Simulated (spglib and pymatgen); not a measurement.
**ZnPd3 in Pm-3m**

Space group Pm-3m (No. 221); a = b = c = 3.8769 Å, α = β = γ = 90.00°

```json
[
 {"atom": "Zn", "site": "1a", "symmetry": "m-3m", "x": "0.0000", "y": "0.0000", "z": "0.0000"},
 {"atom": "Pd", "site": "3c", "symmetry": "4/mm.m", "x": "0.0000", "y": "0.5000", "z": "0.5000"}
]
```

### Question
Generate every atomic position in the conventional cell.

### Answer
4 atoms, in fractional coordinates:

| atom | x | y | z |
|---|---|---|---|
| Zn | 0.0000 | 0.0000 | 0.0000 |
| Pd | 0.0000 | 0.5000 | 0.5000 |
| Pd | 0.5000 | 0.0000 | 0.5000 |
| Pd | 0.5000 | 0.5000 | 0.0000 |

The structure is the DFT-relaxed one (GGA, GGA+U or r2SCAN) of Materials Project entry mp-1187913. By spglib and pymatgen, symprec 0.01 Å.
